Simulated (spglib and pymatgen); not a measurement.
Simulated powder pattern, Co Kα, λ = 1.79026 Å (kinematic, ideal powder, no thermal factors, no anomalous dispersion; the 14 strongest lines at most, above 1 %, up to 2θ = 90°):

```json
[
 {"2θ (°)": "26.19", "I/Imax (%)": "33"},
 {"2θ (°)": "37.38", "I/Imax (%)": "47"},
 {"2θ (°)": "46.21", "I/Imax (%)": "61"},
 {"2θ (°)": "53.89", "I/Imax (%)": "100"},
 {"2θ (°)": "60.88", "I/Imax (%)": "9.5"},
 {"2θ (°)": "67.42", "I/Imax (%)": "19"},
 {"2θ (°)": "79.71", "I/Imax (%)": "53"},
 {"2θ (°)": "85.64", "I/Imax (%)": "4.1"}
]
```

Question: To which candidate does the pattern belong?
(A) NaCoF3, Cmcm (No. 63), a = 3.0429 Å, b = 9.9057 Å, c = 7.4360 Å, α = β = γ = 90.00°
(B) NaMgF3, Pm-3m (No. 221), a = b = c = 3.9508 Å, α = β = γ = 90.00°
(C) Na6MgCl8, Fm-3m (No. 225), a = b = c = 11.1331 Å, α = β = γ = 90.00°
(D) Na2HF4, P2/m (No. 10), a = 4.6610 Å, b = 3.4959 Å, c = 5.8623 Å, α = γ = 90.00°, β = 110.74°

Answer: B, NaMgF3, Pm-3m (No. 221), a = b = c = 3.9508 Å, α = β = γ = 90.00°

Other candidates: Na6MgCl8, DFT-relaxed, Materials Project mp-1210184; Na2HF4, DFT-relaxed, Materials Project mp-37458; NaCoF3, DFT-relaxed, Materials Project mp-1078336.

The structure is the DFT-relaxed one (GGA, GGA+U or r2SCAN) of Materials Project entry mp-560399. By spglib and pymatgen, symprec 0.01 Å.
